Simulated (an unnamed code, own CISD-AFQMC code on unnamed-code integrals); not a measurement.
HBCl, SMILES `[BH-]Cl` (lower singlet) (charge -1, multiplicity 1). This singlet lies 0.54 eV below the relaxed triplet at the level composite: frozen-core CCSD(T) with HF/aug-cc-pVQZ and the correlation energy extrapolated as X^-3 from aug-cc-pVTZ and aug-cc-pVQZ, plus CCSDT(Q) minus CCSD(T) in aug-cc-pVTZ // B3LYP-D3(BJ)/def2-TZVPD (unnamed code).

Cartesian coordinates (Å):
SMILES: [BH-]Cl
```xyz
3

B     -0.3557     0.6130     0.0000
Cl     1.3972    -0.1999     0.0000
H     -1.0415    -0.4131     0.0000
```
Charge -1, spin multiplicity 1.

Frozen-core energies in aug-cc-pVDZ from the unnamed code at a geometry from B3LYP-D3(BJ)/def2-TZVPD; the HF reference has <S^2> = 0.00 (restricted, and unstable towards unrestricted orbitals) and the T1 diagnostic is 0.014.

```json
[
 {"level": "HF", "energy (Ha)": "-484.72349"},
 {"level": "MP2", "energy (Ha)": "-484.96479"},
 {"level": "CCSD", "energy (Ha)": "-484.99478"}
]
```

Problem. Estimate the energies of CCSD(T), CCSDT, CCSDT(Q), phaseless AFQMC, CISD trial (own CISD-AFQMC code on the unnamed code integrals; ±0.26 mHa) and CCSDTQ, and give each level's difference from CCSDTQ.

Solution. 
```json
[
 {"level": "MP2", "energy (Ha)": "-484.96479", "difference from CCSDTQ (mHa)": "40.77"},
 {"level": "CCSD", "energy (Ha)": "-484.99478", "difference from CCSDTQ (mHa)": "10.78"},
 {"level": "CCSD(T)", "energy (Ha)": "-485.00388", "difference from CCSDTQ (mHa)": "1.68"},
 {"level": "CCSDT", "energy (Ha)": "-485.00489", "difference from CCSDTQ (mHa)": "0.67"},
 {"level": "CCSDT(Q)", "energy (Ha)": "-485.00556", "difference from CCSDTQ (mHa)": "0.00"},
 {"level": "phaseless AFQMC, CISD trial (own CISD-AFQMC code on the unnamed code integrals; ±0.26 mHa)", "energy (Ha)": "-485.00529", "difference from CCSDTQ (mHa)": "0.27"},
 {"level": "CCSDTQ", "energy (Ha)": "-485.00556", "difference from CCSDTQ (mHa)": "0.00"}
]
```
